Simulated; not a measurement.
Bond stretch in BH, singlet.

Methods: CASSCF(4,5)/cc-pVQZ; RCCSD = CCSD on RHF/cc-pVQZ, frozen core.

The active space was taken from AVAS on the full valence shells. The lowest solution found at each distance is kept, so the active orbitals can change their character along the curve. Natural occupation numbers of the active orbitals and the T1 diagnostic of RCCSD:

| R / Å | occupations | T1 |
|---|---|---|
| 0.98 | 1.99 1.84 0.08 0.08 0.01 | 0.013 |
| 1.05 | 1.99 1.84 0.08 0.08 0.01 | 0.013 |
| 1.12 | 1.99 1.84 0.08 0.08 0.01 | 0.013 |
| 1.16 | 1.98 1.84 0.08 0.08 0.02 | 0.014 |
| 1.21 | 1.98 1.85 0.08 0.08 0.02 | 0.014 |
| 1.24 | 1.98 1.85 0.08 0.08 0.02 | 0.014 |
| 1.29 | 1.98 1.85 0.08 0.08 0.02 | 0.014 |
| 1.32 | 1.98 1.85 0.08 0.08 0.02 | 0.014 |
| 1.36 | 1.97 1.85 0.07 0.07 0.03 | 0.015 |
| 1.46 | 1.97 1.85 0.07 0.07 0.04 | 0.016 |
| 1.54 | 1.96 1.85 0.07 0.07 0.04 | 0.017 |
| 1.65 | 1.95 1.85 0.07 0.07 0.06 | 0.018 |
| 1.89 | 1.92 1.84 0.10 0.07 0.07 | 0.025 |
| 2.06 | 1.90 1.83 0.14 0.07 0.07 | 0.033 |
| 2.24 | 1.89 1.79 0.19 0.06 0.06 | 0.045 |
| 2.49 | 1.89 1.71 0.28 0.06 0.06 | 0.066 |
| 2.73 | 1.89 1.60 0.39 0.06 0.06 | — |
| 3.01 | 1.89 1.47 0.52 0.06 0.06 | — |
| 3.31 | 1.89 1.34 0.65 0.06 0.06 | — |

A dash means that the run gave no value there, or that the column was ended at a point which the program doubted or which failed a test of continuity chosen for this set; such a test can also cut sound points.

The T1 diagnostic of CCSD on the restricted reference of RCCSD exceeds 0.045 at 2.49 to 5.03 Å.
